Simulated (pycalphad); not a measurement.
An equivalent pycalphad script:

```python
from pycalphad import Database, equilibrium, calculate, variables as v
import numpy as np
db = Database('COST507.tdb')
comps = ['ZN', 'CU', 'VA']
phases = ['BCC_B2', 'CUZN_GAMMA', 'FCC_A1', 'HCP_A3', 'HCP_ZN', 'LIQUID']
eq = equilibrium(db, comps, phases, {v.X('CU'): 0.0078, v.T: np.arange(850, 299, -25), v.P: 101325, v.N: 1}, output=['HM', 'SM'])
```

CALPHAD calculation (pycalphad, COST 507 light-alloy database (1999)), 1 atm. The data set is of 1999 and partly superseded. Amounts are mole fractions of atoms. Diffusion is slow at the low end, where real alloys seldom reach equilibrium.

Results at three of the temperatures:

```
T = 850.00 K, P = 101325 Pa, N = 1 mol of atoms
G = -46566 J/mol, H = 22798 J/mol, S = 81.60 J/(mol K)  (SER reference)
chemical potentials (J/mol): Zn -46224, Cu -90002
phase             fraction      x(Zn)      x(Cu)
LIQUID              1.0000     0.9922     0.0078
```

```
T = 550.00 K, P = 101325 Pa, N = 1 mol of atoms
G = -25434 J/mol, H = 6580 J/mol, S = 58.21 J/(mol K)  (SER reference)
chemical potentials (J/mol): Zn -25147, Cu -61902
phase             fraction      x(Zn)      x(Cu)
HCP_ZN              1.0000     0.9922     0.0078
```

```
T = 425.00 K, P = 101325 Pa, N = 1 mol of atoms
G = -18585 J/mol, H = 3128 J/mol, S = 51.09 J/(mol K)  (SER reference)
chemical potentials (J/mol): Zn -18320, Cu -52259
phase             fraction      x(Zn)      x(Cu)
HCP_ZN              0.9739     0.9959     0.0041
HCP_A3              0.0261     0.8550     0.1450
```

Changes of the phase set, refined by bisection:

| T (K) | phases above | phases below |
|---|---|---|
| 693.6 | liquid | hcp (Zn) + liquid |
| 693.5 | hcp (Zn) + liquid | hcp (Zn) |
| 506.4 | hcp (Zn) | hcp + hcp (Zn) |

HCP_A3 is hcp; HCP_ZN is hcp (Zn). In Cu-Zn the hcp model also describes the ε phase near CuZn₄.
